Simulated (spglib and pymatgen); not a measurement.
Space group Cmcm (No. 63); a = 3.867 Å, b = 16.545 Å, c = 3.853 Å, α = β = γ = 90.00°

```
atom  site  symmetry       x       y       z
----  ----  --------  ------  ------  ------
Lu      4c       m2m  0.0000  0.1054  0.2500
Si      4c       m2m  0.0000  0.4598  0.2500
Si      4c       m2m  0.5000  0.2500  0.2500
Ni      4c       m2m  0.0000  0.3258  0.2500
```

**Question.** Generate every atomic position in the conventional cell.

**Answer.** 16 atoms, in fractional coordinates:

```
atom       x       y       z
----  ------  ------  ------
Lu    0.0000  0.1054  0.2500
Lu    0.0000  0.8946  0.7500
Lu    0.5000  0.3946  0.7500
Lu    0.5000  0.6054  0.2500
Si    0.0000  0.4598  0.2500
Si    0.0000  0.5402  0.7500
Si    0.5000  0.0402  0.7500
Si    0.5000  0.9598  0.2500
Si    0.0000  0.2500  0.7500
Si    0.0000  0.7500  0.2500
Si    0.5000  0.2500  0.2500
Si    0.5000  0.7500  0.7500
Ni    0.0000  0.3258  0.2500
Ni    0.0000  0.6742  0.7500
Ni    0.5000  0.1742  0.7500
Ni    0.5000  0.8258  0.2500
```

The structure is the DFT-relaxed one (GGA, GGA+U or r2SCAN) of Materials Project entry mp-973633. Analysis: spglib and pymatgen, 0.01 Å.
